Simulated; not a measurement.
C$_{2}$HF$_{4}$, charge +1, singlet, at a GFN2-xTB geometry (a state made from the parent by changing its charge). Base run: SVWN5/STO-3G.

Here is a job for the program.
Input for the program:
```yaml
crystal:
  periodic: [false, false, false]
  atoms:
    - {symbol: F, position_ang: [1.21847854, -1.25912768, 0.18892919]}
    - {symbol: C, position_ang: [0.71699438, -0.14123909, -0.08720669]}
    - {symbol: F, position_ang: [1.52571455, 0.72625040, -0.50054188]}
    - {symbol: C, position_ang: [-0.77317531, 0.06414834, -0.15981613]}
    - {symbol: F, position_ang: [-1.45496355, -0.71136926, 0.66033986]}
    - {symbol: F, position_ang: [-1.13970605, 1.32584409, -0.04713228]}
    - {symbol: H, position_ang: [-1.00862588, -0.27183330, -1.23221713]}
basis:
  gaussian:
    orbitals: STO-3G
hamiltonian:
  xc: {name: SVWN5}
total_charge: 1
```

The base run was repeated with changes; each row names its change, and settings that it needs were set with it.

| change | ΔE vs base (kcal/mol) | <S^2> |
|---|---|---|
| base | 0.000 | 0.000 |
| charge = 1; multiplicity = 5 | 327.7 | 6.001 |
| charge = 1; multiplicity = 5; reference = restricted open-shell | 327.8 | 6.000 |
| reference = unrestricted | 0.000 | 0.000 |
| charge = 3; multiplicity = 1 | 962.6 | 0.000 |
| charge = 2; multiplicity = 4 | 486.1 | 3.752 |
| charge = 0; multiplicity = 2; reference = restricted open-shell | -101.0 | 0.750 |
| charge = 1; multiplicity = 3 | 71.6 | 2.001 |
| charge = 2; multiplicity = 2 | 362.3 | 0.751 |
| charge = 1; multiplicity = 3; reference = restricted open-shell | 71.8 | 2.000 |
| charge = 0; multiplicity = 2 | -101.2 | 0.751 |
| charge = 2; multiplicity = 2; reference = restricted open-shell | 362.4 | 0.750 |

All states are at the same geometry, so the differences are vertical. Another spin state of an ion may lie lower. Anions depend strongly on diffuse functions, and one that lies above the neutral species isn't bound at this level. A row whose <S^2> is well above S(S+1) is a mixture of spin states.
